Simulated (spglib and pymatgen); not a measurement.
Film: Ce(PIr)2, P4/nmm, origin choice 1 (No. 129), a = b = 4.1660 Å, c = 9.5500 Å, α = β = γ = 90.00°.

Substrate: Al2O3, R-3c, hexagonal axes (No. 167), a = b = 4.8050 Å, c = 13.1162 Å, α = β = 90.00°, γ = 120.00°; face (110).

Q: How well do low-index faces of Ce(PIr)2 match Al2O3 (110)? Give a small common cell within about 3 % in length and 1 % in angle.

A: Several could match; the one computed here: lattice matching after Zur and McGill, cells up to 250 Å², about 3 % in length and 1 % in angle, strain as put on the film; geometry alone, chemistry at the interface ignored.

| film face | film meshes | substrate meshes | area (Å²) | side 1 (Å) | side 2 (Å) | angle (°) | strain 1 (%) | strain 2 (%) |
|---|---|---|---|---|---|---|---|---|
| (001) | 13 | 6 | 218.3 | 9.17 | 23.85 | 86.1 | -1.5 | -1.8 |
| (100) | none | – | – | – | – | – | – | – |
| (110) | none | – | – | – | – | – | – | – |
| (101) | none | – | – | – | – | – | – | – |

Al2O3: Structure: Materials Project mp-1143, relaxed with DFT.

Structure: Materials Project mp-1079211, relaxed with DFT. Analysis: spglib and pymatgen, 0.01 Å.
